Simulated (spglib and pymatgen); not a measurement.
**TlFe(SeO4)2 structure problem**

This cell was written in a non-standard basis with a shifted origin.

```
TlFe(SeO4)2
1.0
   -5.19944     0.00000     0.00000
   -5.19944     0.00000     9.09409
   -2.59972     4.50285     0.00000
Fe O Se Tl
1 8 2 1
Direct
  0.99438   0.50155   0.82321
  0.77877   0.64413   0.15409
  0.20999   0.35897   0.08106
  0.71145   0.11781   0.15654
  0.18268   0.64413   0.56536
  0.59395   0.64413   0.75018
  0.27730   0.88529   0.48988
  0.39481   0.35897   0.49233
  0.80608   0.35897   0.89624
  0.45860   0.70399   0.48988
  0.53015   0.29911   0.15654
  0.49438   0.00155   0.82321
```

What is the symmetry of this crystal? Give space group, standard cell and sites.

Trigonal, point group 32, Pearson symbol hP12; the primitive cell holds 12 atoms. Sites, in one of the equivalent choices of origin:

Space group P321 (No. 150); a = b = 5.1994 Å, c = 9.0941 Å, α = β = 90.00°, γ = 120.00°

```
atom  site  symmetry       x       y       z
----  ----  --------  ------  ------  ------
Tl      1b       32.  0.0000  0.0000  0.5000
Fe      1a       32.  0.0000  0.0000  0.0000
Se      2d       3..  0.3333  0.6667  0.2024
O       6g         1  0.0730  0.3309  0.1426
O       2d       3..  0.3333  0.6667  0.3837
```

Coordinates from mp-1208026 of the Materials Project (computed, not measured). Analysis: spglib and pymatgen, 0.01 Å.
